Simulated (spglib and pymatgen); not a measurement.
```cif
data_As4Co4Mn4
_chemical_formula_sum 'Mn4 Co4 As4'
_space_group_name_H-M_alt 'Pnma'
_space_group_IT_number 62
_space_group_name_Hall '-P 2ac 2n'
_cell_length_a 6.13496
_cell_length_b 3.62333
_cell_length_c 6.96077
_cell_angle_alpha 90.000
_cell_angle_beta 90.000
_cell_angle_gamma 90.000
loop_
_space_group_symop_operation_xyz
  'x, y, z'
  '-x, -y, -z'
  '-x+1/2, -y, z+1/2'
  'x+1/2, y, -z+1/2'
  'x+1/2, -y+1/2, -z+1/2'
  '-x+1/2, y+1/2, z+1/2'
  '-x, y+1/2, -z'
  'x, -y+1/2, z'
loop_
_atom_site_label
_atom_site_type_symbol
_atom_site_symmetry_multiplicity
_atom_site_Wyckoff_symbol
_atom_site_fract_x
_atom_site_fract_y
_atom_site_fract_z
_atom_site_occupancy
Mn1 Mn 4 c 0.02988 0.25000 0.32778 1
Co1 Co 4 c 0.14122 0.25000 0.93571 1
As1 As 4 c 0.23786 0.75000 0.12514 1
```

Q: Describe the stacking of atomic layers parallel to (001) and the surface mesh of an ideal cut.

A: Surface mesh 3.623 Å × 6.135 Å, angle 90.0°, area 22.23 Å². The stacking repeats (up to a lateral shift) every 6.961 Å. Layers (atoms within 0.1 Å grouped), per mesh:

| layer | height (Å) | atoms | gap to next (Å) |
|---|---|---|---|
| 1 | 0.00 | Mn | 0.33 |
| 2 | 0.33 | As | 0.42 |
| 3 | 0.75 | Co | 0.90 |
| 4 | 1.65 | Co | 0.42 |
| 5 | 2.07 | As | 0.33 |
| 6 | 2.40 | Mn | 1.08 |
| 7 | 3.48 | Mn | 0.33 |
| 8 | 3.81 | As | 0.42 |
| 9 | 4.23 | Co | 0.90 |
| 10 | 5.13 | Co | 0.42 |
| 11 | 5.55 | As | 0.33 |
| 12 | 5.88 | Mn | 1.08 |

Coordinates from mp-1102618 of the Materials Project (computed, not measured). By spglib and pymatgen, symprec 0.01 Å.
